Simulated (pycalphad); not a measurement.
## Freezing of Al-Cu alloys with rising Cu

Computed with pycalphad from the COST 507 light-alloy database (1999), at 1 atm. The database dates from 1999; later assessments differ in places, in temperatures and in the compounds included. Amounts are mole fractions of atoms.

Scheil-Gulliver runs (no diffusion in the solid, steps of 2 K) beside full equilibrium.

| alloy | liquidus (K) | Scheil, half solid (K) | Scheil, 80 % solid (K) | Scheil, invariant end (K) | liquid left at that end | equilibrium solidus (K) |
|---|---|---|---|---|---|---|
| Al-5.75Cu (at.%) | … | … | at the invariant end | 821 | … | 821 |
| Al-8.63Cu (at.%) | 882 | 833 | at the invariant end | 821 | 0.45 | 821 |
| Al-11.5Cu (at.%) | 864 | at the invariant end | at the invariant end | 821 | 0.62 | 821 |

**Question.** Complete the blanks.

**Answer.** 
- Al-5.75Cu (at.%), liquidus (K): 899
- Al-5.75Cu (at.%), Scheil, half solid (K): 869
- Al-5.75Cu (at.%), liquid left at that end: 0.29
